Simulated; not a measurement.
Job for Zn(Br)(GeH3) (BrGeH3Zn), SMILES [GeH3][Zn][Br], PBE/def2-SVPD. Geometry: ωB97X-D3(BJ)/def2-SVP. The structure was generated by enumeration; whether it is a known compound was not checked.

Input for the program:
```yaml
crystal:
  periodic: [false, false, false]
  atoms:
    - {symbol: Zn, position_ang: [0.00000000, -0.00000000, -0.05901926]}
    - {symbol: Br, position_ang: [-0.00000000, 0.00000000, -2.30605921]}
    - {symbol: Ge, position_ang: [-0.00000000, 0.00000000, 2.30869108]}
    - {symbol: H, position_ang: [1.24129660, 0.71666293, 2.86817846]}
    - {symbol: H, position_ang: [-1.24129661, 0.71666292, 2.86817847]}
    - {symbol: H, position_ang: [0.00000001, -1.43332585, 2.86817846]}
basis:
  gaussian:
    orbitals: def2-SVPD
hamiltonian:
  xc: {name: PBE}
```

Program output:

```
WARN dft: RAYON_NUM_THREADS=1 ignored (pool sized by the plan → 1); use --threads N
Functional definition: PBE
integrals: 0.09 GiB planned
1419 factors; their error is unknown
mean field: 0.47 GiB planned
mean field evaluation 1: about -174981.6992 eV, gradient 5.4e1 eV
mean field evaluation 2: about -174972.7264 eV, gradient 9.0e1 eV
mean field evaluation 4: about -174986.0674 eV, gradient 3.8e0 eV
mean field evaluation 8: about -174986.1029 eV, gradient 2.2e-1 eV
mean field evaluation 16: about -174986.0475 eV, gradient 2.0e-5 eV
mean field -174986.04752532 eV, -6430.6186367523 hartree, gradient 2.0e-5 eV, S^2 0.000000; 0 other end points of the search recorded, 0 dependent functions left out
reference -174986.04757660 eV, -6430.6186386369 hartree; 50, 50 occupied and 87, 87 virtual orbitals, 1419 factors
Total energy: -174986.04757660 eV, -6430.6186386369 hartree
```

The calculation finished and met its thresholds.
